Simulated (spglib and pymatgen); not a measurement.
```cif
data_Hf8V16
_chemical_formula_sum 'Hf8 V16'
_space_group_name_H-M_alt 'Fd-3m :1'
_space_group_IT_number 227
_space_group_name_Hall 'F 4d 2 3 -1d'
_cell_length_a 7.28934
_cell_length_b 7.28934
_cell_length_c 7.28934
_cell_angle_alpha 90.000
_cell_angle_beta 90.000
_cell_angle_gamma 90.000
loop_
_atom_site_label
_atom_site_type_symbol
_atom_site_symmetry_multiplicity
_atom_site_Wyckoff_symbol
_atom_site_fract_x
_atom_site_fract_y
_atom_site_fract_z
_atom_site_occupancy
Hf1 Hf 8 b 0.50000 0.50000 0.50000 1
V1 V 16 c 0.12500 0.12500 0.12500 1
```

### Question
Describe the stacking of atomic layers parallel to (111) and the surface mesh of an ideal cut.

### Answer
Surface mesh 5.154 Å × 5.154 Å, angle 120.0°, area 23.01 Å². The stacking repeats (up to a lateral shift) every 4.209 Å. Layers (atoms within 0.1 Å grouped), per mesh:

| layer | height (Å) | atoms | gap to next (Å) |
|---|---|---|---|
| 1 | 0.00 | V3 | 1.58 |
| 2 | 1.58 | Hf | 0.53 |
| 3 | 2.10 | V | 0.53 |
| 4 | 2.63 | Hf | 1.58 |

Coordinates from mp-1043 of the Materials Project (computed, not measured). By spglib and pymatgen, symprec 0.01 Å.
